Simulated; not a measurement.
Input and output of a self-consistent single point for Co₃C (Fm-3m, 4 atoms in the cell) (unnamed code).

Level of theory: PBEsol, default PAW files made with PBE (plane waves; the unnamed code).

```yaml
crystal:
  lattice:
    - [0.00000, 2.79195, 2.79195]
    - [2.79195, 0.00000, 2.79195]
    - [2.79195, 2.79195, 0.00000]
  atoms:
    - { symbol: C, position: [0.00000, 0.00000, 0.00000] }
    - { symbol: Co, position: [0.50000, 0.50000, 0.50000], spin: 3.0 }
    - { symbol: Co, position: [0.25000, 0.25000, 0.25000], spin: 3.0 }
    - { symbol: Co, position: [0.75000, 0.75000, 0.75000], spin: 3.0 }
```
(The spins are starting values, not results.)

Reference input (self-consistent single point, DFT, PBEsol, plane waves, default PAW files made with PBE): basis.ecutwfc = 420 eV; kpoints.mp_grid.grid = 7 7 7; hamiltonian.xc = pbesol; hamiltonian.pseudopotentials = {kind: paw} (the program's default PAW files); magnetization.spin_polarized = true; scf.occupations.method = methfessel_paxton; scf.occupations.width = 0.1 eV. This run's input differs from it in these lines:

Input for the unnamed code:
```diff
@@ -13,3 +13,3 @@
 kpoints:
-  mp_grid: { grid: [7, 7, 7] }
+  mp_grid: { grid: [5, 5, 5] }
 hamiltonian:
```

Output, abridged:

```
SCF iter   1: F=—  HF=-15519.197919 eV  |F-HF|=—  |Δ(HF+E_count)|=         —  Δρ=1.29e-1 (↑1.29e-1 ↓1.06e-1)  dr2=8.79e-1  dr2_m=5.36e0  M=5.251 μB ∫|m|=5.505 μB  β_m=0.30  ethr=1.59e-3  ⟨swp⟩=1.0  Hψ=3570  notcnv=0
Mixer restart at iter 1: flushing history
all-band conjugate gradients solve this SCF's bands
preconditioner: auto → Kerker (q_TF=auto, 2.837 Å⁻¹)
spin=Collinear: Kerker preconditioning applied to the charge; magnetization (m = ρ↑ − ρ↓) channel mixes plain (no charge-response kernel on spin).
   [... lines left out ...]
SCF iter  18: F=—  HF=-15521.357640 eV  |F-HF|=—  |Δ(HF+E_count)|=   2.48e-8  S|Δr|=    0.00e0  Δρ=3.11e-5 (↑9.32e-6 ↓3.11e-5)  dr2=3.89e-7  dr2_m=1.23e-7  M=5.130 μB ∫|m|=5.360 μB  β_m=0.62  ethr=6.63e-9  ⟨swp⟩=1.0  Hψ=716  notcnv=0  defer=64
SCF iter  19: F=-15521.357640 eV  HF=-15521.357640 eV  |F-HF|=4.63e-8  |Δ(HF+E_count)|=   3.07e-8  S|Δr|=    0.00e0  Δρ=8.87e-6 (↑4.83e-6 ↓8.87e-6)  dr2=5.99e-8  dr2_m=3.45e-9  M=5.130 μB ∫|m|=5.360 μB  ethr=1.82e-10  ⟨swp⟩=7.8  Hψ=3106  notcnv=0
SCF 1 converged in 19 iterations: F = -15521.357640 eV  dr2 = 5.99e-8
Stability not checked (fill_not_monotonic)
Magnetization: 5.1301 μB (30.0650 up, 24.9350 down)
Absolute magnetization: 5.3602 μB (∫|ρ↑−ρ↓|, with the PAW one-centre terms)
Spin contamination: 0.0671 ħ² per cell (⟨S²⟩ above its minimum at these occupations)
Per-site moments (μB) at R_I (Å): [(0.08164703246747353, 0.9973839530000639), (1.86536009472726, 0.9973839530000636), (1.6305596157574394, 0.9973839530000639), (1.6305596157574398, 0.9973839530000636)]
Free energy (F): -15521.357640 eV
Internal energy: -15521.357567 eV  (E = F + TS)
E sigma→0 (E₀):  -15521.357621 eV
   [... lines left out ...]
Fermi energy:    15.474210 eV
   [... lines left out ...]
  atom   1  C     -0.00000000    -0.00000000     0.00000000
   [... zero for the other atoms too ...]
--- Stress (GPa, compression-positive) ---
      -28.164580      -0.000000       0.000000
       -0.000000     -28.164580       0.000000
       -0.000000       0.000000     -28.164580
  P = ⅓ Tr σ = -28.1646 GPa (-281.646 kbar)
  The stress holds the Pulay correction. Without it, at fixed plane waves, as pw.x and ABINIT print it: P = -28.4109 GPa
```

The run converged in 19 iterations. Against the reference run the free energy goes down by 4.4 meV/atom, the pressure goes from -29.44 to -28.16 GPa and the size of the net moment goes from 1.22 to 1.28 μB/atom.

The starting cell was generated: these elements placed on a structure prototype, without a prior relaxation; it need not be a known phase or ordering of this composition. Its lattice was rescaled by a random factor within 2.5 % of one. The magnetic order is the one reached from the typed start; others were not searched systematically. With a pressure of about -28 GPa the cell is away from its equilibrium volume at this level. The unnamed code's pressure includes its estimate of the finite-basis (Pulay) stress.
